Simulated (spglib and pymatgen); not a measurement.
## Re2Mo3C in P4₁32

Space group P4₁32 (No. 213); a = 6.9484 Å, b = 6.9484 Å, c = 6.9484 Å, α = 90.00°, β = 90.00°, γ = 90.00°

| atom | site | symmetry | x | y | z |
|---|---|---|---|---|---|
| Re | 8c | .3. | 0.0666 | 0.0666 | 0.0666 |
| Mo | 12d | ..2 | 0.1250 | 0.2050 | 0.4550 |
| C | 4a | .32 | 0.3750 | 0.3750 | 0.3750 |

In the conventional cell, repeated periodically, the Mo atom at (0.1250, 0.2050, 0.4550) of the first cell is replaced by Sc; no atom relaxes.

### Question
Give the symmetry of the changed crystal and its independent sites.

### Answer
Monoclinic, point group 2 (order 2, from 24), Pearson symbol mS48. Geometry alone; nothing is said of energy. Sites in one of the equivalent settings:

Space group C2 (No. 5); a = b = 9.826 Å, c = 6.948 Å, α = β = γ = 90.00°

```tsv
atom	site	symmetry	x	y	z
Re	4c	1	0.1250	0.9416	0.9416
Re	4c	1	0.3084	0.6250	0.3084
Re	4c	1	0.1916	0.3750	0.8084
Re	4c	1	0.1250	0.5584	0.5584
Mo	4c	1	0.0850	0.0400	0.3300
Mo	4c	1	0.0850	0.4600	0.1700
Mo	4c	1	0.2900	0.3350	0.4200
Mo	4c	1	0.2900	0.1650	0.0800
Mo	4c	1	0.5450	0.2500	0.2500
Mo	2b	2	0.5000	0.7950	0.5000
Sc	2a	2	0.0000	0.2050	0.0000
C	4c	1	0.1250	0.2500	0.2500
C	2a	2	0.0000	0.6250	0.0000
C	2b	2	0.5000	0.3750	0.5000
```

Structure: Materials Project mp-1190846, relaxed with DFT. By spglib and pymatgen, symprec 0.01 Å.
